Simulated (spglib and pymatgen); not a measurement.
## Cs₃FeF₆ in Fm-3m

Space group Fm-3m (No. 225); a = 9.4589 Å, b = 9.4589 Å, c = 9.4589 Å, α = 90.00°, β = 90.00°, γ = 90.00°

```
atom  site  symmetry       x       y       z
----  ----  --------  ------  ------  ------
Cs      8c      -43m  0.2500  0.2500  0.2500
Cs      4b      m-3m  0.5000  0.5000  0.5000
Fe      4a      m-3m  0.0000  0.0000  0.0000
F      24e      4m.m  0.0000  0.0000  0.2053
```

Task: Do the factor-group analysis of the Γ-point phonons.

Result: Point group m-3m, 10 atoms in the primitive cell, 30 modes. Γ = A1g + Eg + T1g + 2T2g + 5T1u + T2u. Acoustic: T1u. IR active: 4T1u. Raman active: A1g + Eg + 2T2g. Silent: T1g + T2u. (Labels as in phonopy's character tables, standard setting.)

Structure: Materials Project mp-1205629, relaxed with DFT. By spglib and pymatgen, symprec 0.01 Å.
